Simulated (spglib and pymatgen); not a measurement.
```cif
data_B12Br4La8
_chemical_formula_sum 'La8 B12 Br4'
_space_group_name_H-M_alt 'P-6m2'
_space_group_IT_number 187
_space_group_name_Hall 'P -6 2'
_cell_length_a 7.85435
_cell_length_b 7.85435
_cell_length_c 8.54803
_cell_angle_alpha 90.000
_cell_angle_beta 90.000
_cell_angle_gamma 120.000
loop_
_atom_site_label
_atom_site_type_symbol
_atom_site_symmetry_multiplicity
_atom_site_Wyckoff_symbol
_atom_site_fract_x
_atom_site_fract_y
_atom_site_fract_z
_atom_site_occupancy
La1 La 6 n 0.33300 0.16650 0.21760 1
La2 La 2 h 0.33333 0.66667 0.23130 1
B1 B 3 j 0.07030 0.14060 0.00000 1
B2 B 3 j 0.19420 0.38840 0.00000 1
B3 B 3 j 0.59625 0.19250 0.00000 1
B4 B 3 j 0.05400 0.52700 0.00000 1
Br1 Br 3 k 0.16400 0.32800 0.50000 1
Br2 Br 1 f 0.66667 0.33333 0.50000 1
```

### Question
Do the factor-group analysis of the Γ-point phonons.

### Answer
Point group -6m2, 24 atoms in the primitive cell, 72 modes. Γ = 8A1' + 6A2' + 15E' + A1'' + 9A2'' + 9E''. Acoustic: E' + A2''. IR active: 14E' + 8A2''. Raman active: 8A1' + 14E' + 9E''. Silent: 6A2' + A1''. (Labels as in phonopy's character tables, standard setting.)

Structure: Materials Project mp-568985, relaxed with DFT. By spglib and pymatgen, symprec 0.01 Å.
